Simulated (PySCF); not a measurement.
Gas-phase reaction: GeBr2 + 3 ClO ⇌ GeCl3 + Br2 + O3

Method: PySCF energies (xtb for GFN2) plus ideal-gas RRHO corrections (1 bar). † marks an energy on the PBE0/def2-TZVP geometry and frequencies; other levels use their own. Open shells (unrestricted): ClO (multiplicity 2, electronic degeneracy 4), GeCl3 (multiplicity 2); the rest are closed-shell singlets. GFN2 has no spin-polarisation term. Spin-orbit splitting is ignored; it lowers the true energy and changes the entropy of ClO. Br, Ge: all electrons, no relativistic terms. GeCl3: computed as isolated molecules; such fragments, hydroxides, amides, oligomers or adducts are transient or little studied in the gas. The harmonic model lacks anharmonicity and excited electronic states, which grow with temperature; levels with a mode under 35 cm⁻¹ are left out. Strong static correlation: O3. Soft modes under 120 cm⁻¹ make the harmonic entropy rough for GeBr2.

| level | ΔE electronic, kJ | ΔH°(298 K), kJ | ΔS°(298 K), J/K | ΔG°(800 K), kJ |
|---|---|---|---|---|
| BLYP/def2-TZVP† | -253 | -244 | -180 | -101 |
| GFN2-xTB | -413 | -405 | -168 | -272 |
| M06-2X/def2-TZVP† | -287 | -278 | -180 | -134 |
| PBE/def2-SVP | -386 | -378 | -178 | -237 |
| PBE/def2-TZVP† | -300 | -291 | -180 | -148 |
| PBE0/def2-TZVP | -271 | -262 | -180 | -119 |
| r2SCAN/def2-TZVP† | -291 | -283 | -180 | -139 |
| LDA/def2-TZVP† | -374 | -365 | -180 | -221 |
| ωB97M-V/def2-TZVP† | -274 | -265 | -180 | -122 |
ΔH° is lowest at GFN2-xTB and highest at BLYP/def2-TZVP†. No reference value is set beside these.
